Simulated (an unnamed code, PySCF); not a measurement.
Ways to break one bond of OB(F)F [difluoroborinic acid]:

A. OB(F)F [difluoroborinic acid] -> O[B]F + F atom
B. OB(F)F [difluoroborinic acid] → F[B]F + [OH] (HO)
C. OB(F)F -> [O]B(F)F + H atom

Quantity: bond dissociation energy (enthalpy at 298 K, with B3LYP-D3(BJ) rigid-rotor harmonic-oscillator terms), kcal/mol. Structures are relaxed separately at B3LYP-D3(BJ)/def2-TZVP in the unnamed code, one conformer each, not searched for the lowest. Frequencies are from the unnamed code or PySCF. Valence correlation only, unless marked. UHF or UKS for open shells. Spin-orbit coupling is left out. Non-relativistic. Basis-set limits of correlation are two-point, X^-3; Hartree-Fock from the larger set.

```
   HF/cc-pVQZ (unnamed code)  PBE-D3(BJ)/def2-TZVPD (unnamed code + dftd3)  PBE0/def2-TZVPD (unnamed code)  CCSD(T)/CBS(cc-pVTZ,cc-pVQZ) (unnamed code)
-  -------------------  --------------------------------------  ------------------------  -------------------------------------
A                131.4                                   168.8                     165.5                                    [?]
B                116.2                                   147.3                     145.9                                    [?]
C                 84.4                                   116.3                     115.4                                    [?]
```

### Question
What belongs in the gaps?

### Answer

- A, CCSD(T)/CBS(cc-pVTZ,cc-pVQZ) (unnamed code): 172.2
- B, CCSD(T)/CBS(cc-pVTZ,cc-pVQZ) (unnamed code): 152.1
- C, CCSD(T)/CBS(cc-pVTZ,cc-pVQZ) (unnamed code): 121.7
